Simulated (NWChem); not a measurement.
Species: C₃H₅FSi; SMILES C#C[C@@H](F)[SiH3]

```xyz
10

C      0.7214    -2.3705     0.1628
C      0.1604    -1.3341    -0.1186
C     -0.4617    -0.0615    -0.4396
F     -1.6796     0.0892     0.2071
Si     0.6594     1.4114     0.0741
H      1.2113    -3.2953     0.4076
H     -0.6476    -0.0135    -1.5288
H     -0.0486     2.6789    -0.2699
H      0.9044     1.3391     1.5415
H      1.9447     1.3240    -0.6794
```
Atoms are numbered in this order, from 1.

Program: NWChem. Medium grid unless said otherwise, to which SCAN and Minnesota functionals are sensitive. Geometry: optimised at PBE0/def2-SVP. Total energies of different functionals are on different scales.

```csv
level,energy (Ha),highest occupied level (eV),orbital gap (eV),dipole (D)
PBE/def2-TZVP,-506.2592,[?],[?],[?]
B3LYP/def2-TZVP,-506.6922,-7.56,7.05,1.62
"LDA (Slater exchange, VWN5)/def2-TZVP",-503.7787,-6.71,5.14,1.56
M06-2X/def2-TZVP,-506.5542,-8.97,9.61,1.72
PW6B95/def2-TZVP,-507.1793,-7.86,7.65,1.65
```

**Question.** What belongs in the gaps?

**Answer.** 
- PBE/def2-TZVP, highest occupied level (eV): -6.54
- PBE/def2-TZVP, orbital gap (eV): 5.24
- PBE/def2-TZVP, dipole (D): 1.48
